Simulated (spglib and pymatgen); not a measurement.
Space group P4/mnc (No. 128); a = 7.367 Å, b = 7.367 Å, c = 6.753 Å, α = 90.00°, β = 90.00°, γ = 90.00°

| atom | site | symmetry | x | y | z |
|---|---|---|---|---|---|
| Yb | 8h | m.. | 0.1803 | 0.3106 | 0.0000 |
| Ni | 2a | 4/m.. | 0.0000 | 0.0000 | 0.0000 |
| B | 2b | 4/m.. | 0.0000 | 0.0000 | 0.5000 |
| B | 8g | ..2 | 0.4084 | 0.0916 | 0.2500 |
| B | 16i | 1 | 0.1679 | 0.0383 | 0.2651 |

Task: Generate every atomic position in the conventional cell.

Result: 36 atoms, in fractional coordinates:

```csv
atom,x,y,z
Yb,0.1803,0.3106,0.0000
Yb,0.1894,0.3197,0.5000
Yb,0.3106,0.8197,0.0000
Yb,0.3197,0.8106,0.5000
Yb,0.6803,0.1894,0.5000
Yb,0.6894,0.1803,0.0000
Yb,0.8106,0.6803,0.5000
Yb,0.8197,0.6894,0.0000
Ni,0.0000,0.0000,0.0000
Ni,0.5000,0.5000,0.5000
B,0.0000,0.0000,0.5000
B,0.5000,0.5000,0.0000
B,0.0916,0.5916,0.2500
B,0.0916,0.5916,0.7500
B,0.4084,0.0916,0.2500
B,0.4084,0.0916,0.7500
B,0.5916,0.9084,0.2500
B,0.5916,0.9084,0.7500
B,0.9084,0.4084,0.2500
B,0.9084,0.4084,0.7500
B,0.0383,0.8321,0.2651
B,0.0383,0.8321,0.7349
B,0.1679,0.0383,0.2651
B,0.1679,0.0383,0.7349
B,0.3321,0.5383,0.2349
B,0.3321,0.5383,0.7651
B,0.4617,0.3321,0.2349
B,0.4617,0.3321,0.7651
B,0.5383,0.6679,0.2349
B,0.5383,0.6679,0.7651
B,0.6679,0.4617,0.2349
B,0.6679,0.4617,0.7651
B,0.8321,0.9617,0.2651
B,0.8321,0.9617,0.7349
B,0.9617,0.1679,0.2651
B,0.9617,0.1679,0.7349
```

The structure is the DFT-relaxed one (GGA, GGA+U or r2SCAN) of Materials Project entry mp-1202708. By spglib and pymatgen, symprec 0.01 Å.
